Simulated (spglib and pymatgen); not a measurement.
```cif
data_Cu16Mg8
_chemical_formula_sum 'Mg8 Cu16'
_space_group_name_H-M_alt 'Fd-3m :1'
_space_group_IT_number 227
_space_group_name_Hall 'F 4d 2 3 -1d'
_cell_length_a 6.96234
_cell_length_b 6.96234
_cell_length_c 6.96234
_cell_angle_alpha 90.000
_cell_angle_beta 90.000
_cell_angle_gamma 90.000
loop_
_atom_site_label
_atom_site_type_symbol
_atom_site_symmetry_multiplicity
_atom_site_Wyckoff_symbol
_atom_site_fract_x
_atom_site_fract_y
_atom_site_fract_z
_atom_site_occupancy
Mg1 Mg 8 a 0.00000 0.00000 0.00000 1
Cu1 Cu 16 d 0.62500 0.62500 0.62500 1
```

**Question.** What layers does a cut along (001) meet, and what is the surface unit cell?

**Answer.** Surface mesh 4.923 Å × 4.923 Å, angle 90.0°, area 24.24 Å². The stacking repeats (up to a lateral shift) every 3.481 Å. Layers (atoms within 0.1 Å grouped), per mesh:

```tsv
layer	height (Å)	atoms	gap to next (Å)
1	0.00	Mg	0.87
2	0.87	Cu2	0.87
3	1.74	Mg	0.87
4	2.61	Cu2	0.87
```

The structure is the DFT-relaxed one (GGA, GGA+U or r2SCAN) of Materials Project entry mp-1038. (spglib and pymatgen; tolerance 0.01 Å.)
